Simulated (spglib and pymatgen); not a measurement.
# Ba₃In₂MoO₉ structure problem

A powder of Ba₃In₂MoO₉ is trigonal.

Simulated powder pattern, Cu Kα, λ = 1.54184 Å (kinematic, ideal powder, no thermal factors, no anomalous dispersion; the 18 strongest lines at most, above 1 %, up to 2θ = 90°):

| 2θ (°) | I/Imax (%) |
|---|---|
| 29.93 | 99 |
| 30.00 | 100 |
| 36.84 | 1.6 |
| 36.94 | 5.4 |
| 42.89 | 60 |
| 53.10 | 19 |
| 53.22 | 39 |
| 53.26 | 20 |
| 62.20 | 18 |
| 62.34 | 19 |
| 70.58 | 17 |
| 70.68 | 17 |
| 78.38 | 2.7 |
| 78.65 | 9.0 |
| 86.13 | 9.1 |
| 86.30 | 10 |
| 86.39 | 10 |
| 86.43 | 11 |

Problem. Index the lines and give the lattice centring and cell parameters.

Solution. Centring P, a = 5.9578 Å, b = 5.9578 Å, c = 7.3199 Å, α = 90.00°, β = 90.00°, γ = 120.00°. Lines: 29.93° (0 1 -1 2)+(1 0 -1 2), 30.00° (1 1 -2 0), 36.84° (0003), 36.94° (0 2 -2 1)+(2 0 -2 1), 42.89° (2 0 -2 2)+(0 2 -2 2), 53.10° (1 0 -1 4)+(0 1 -1 4), 53.22° (1 2 -3 2)+(2 1 -3 2), 53.26° (3 0 -3 0), 62.20° (0 2 -2 4)+(2 0 -2 4), 62.34° (2 2 -4 0), 70.58° (2 1 -3 4)+(1 2 -3 4), 70.68° (3 1 -4 2)+(1 3 -4 2), 78.38° (0006), 78.65° (0 4 -4 2)+(4 0 -4 2), 86.13° (1 1 -2 6), 86.30° (1 3 -4 4)+(3 1 -4 4), 86.39° (2 3 -5 2)+(3 2 -5 2), 86.43° (4 1 -5 0). The structure behind the pattern has space group P-3m1 (No. 164); the lines alone need not fix it.

The structure is the DFT-relaxed one (GGA, GGA+U or r2SCAN) of Materials Project entry mp-1228643. Worked out with spglib and pymatgen to 0.01 Å.
